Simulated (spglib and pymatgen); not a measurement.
**Ca2GeN2: one structure**

The cell below is in an arbitrary setting: basis, origin, orientation and order of atoms are not standard.

```
CELL_PARAMETERS angstrom
     15.41340    -3.51730    -0.15660
     -2.41245    -9.99193   -13.02332
      7.01552    -4.45816    -7.47608
ATOMIC_POSITIONS crystal
  Ca 0.50755 0.65199 0.27910
  Ca 0.33657 0.15199 0.32084
  Ca 0.22470 0.15199 0.00749
  Ca 0.87831 0.15199 0.27910
  Ca 0.28211 0.65199 0.89267
  Ca 0.37831 0.15199 0.57932
  Ca 0.78211 0.65199 0.15815
  Ca 0.93277 0.65199 0.74201
  Ca 0.72470 0.15199 0.15815
  Ca 0.20733 0.65199 0.62106
  Ca 0.99018 0.15199 0.74201
  Ca 0.43277 0.65199 0.00749
  Ca 0.00755 0.65199 0.32084
  Ca 0.83657 0.15199 0.62106
  Ca 0.70733 0.65199 0.57932
  Ca 0.49018 0.15199 0.89267
  Ge 0.61200 0.15199 0.53949
  Ge 0.20141 0.65199 0.36067
  Ge 0.70141 0.65199 0.85155
  Ge 0.01347 0.65199 0.04861
  Ge 0.11200 0.15199 0.85155
  Ge 0.10288 0.15199 0.36067
  Ge 0.51347 0.65199 0.53949
  Ge 0.60288 0.15199 0.04861
  N  0.86689 0.65199 0.27709
  N  0.76772 0.15199 0.90383
  N  0.72147 0.65199 0.99633
  N  0.22147 0.65199 0.17577
  N  0.02098 0.15199 0.29599
  N  0.99341 0.65199 0.90383
  N  0.52098 0.15199 0.27709
  N  0.94716 0.15199 0.99633
  N  0.34799 0.65199 0.29599
  N  0.44716 0.15199 0.72439
  N  0.84799 0.65199 0.62307
  N  0.26772 0.15199 0.17577
  N  0.36689 0.65199 0.60417
  N  0.69390 0.15199 0.60417
  N  0.49341 0.65199 0.72439
  N  0.19390 0.15199 0.62307
```

**Question.** Determine the space group and list the independent atoms.

**Answer.** Tetragonal, point group 4/mmm, Pearson symbol tP40; the primitive cell holds 40 atoms. Sites, in one of the equivalent choices of origin:

Space group P4₂/mbc (No. 135); a = b = 11.1796 Å, c = 5.0296 Å, α = β = γ = 90.00°

```json
[
 {"atom": "Ca", "site": "8h", "symmetry": "m..", "x": "0.3499", "y": "0.0209", "z": "0.0000"},
 {"atom": "Ca", "site": "8h", "symmetry": "m..", "x": "0.1327", "y": "0.0753", "z": "0.5000"},
 {"atom": "Ge", "site": "8h", "symmetry": "m..", "x": "0.1560", "y": "0.2546", "z": "0.0000"},
 {"atom": "N", "site": "8h", "symmetry": "m..", "x": "0.0095", "y": "0.3365", "z": "0.0000"},
 {"atom": "N", "site": "8h", "symmetry": "m..", "x": "0.1360", "y": "0.0897", "z": "0.0000"}
]
```

Coordinates from mp-29809 of the Materials Project (computed, not measured). Analysis: spglib and pymatgen, 0.01 Å.
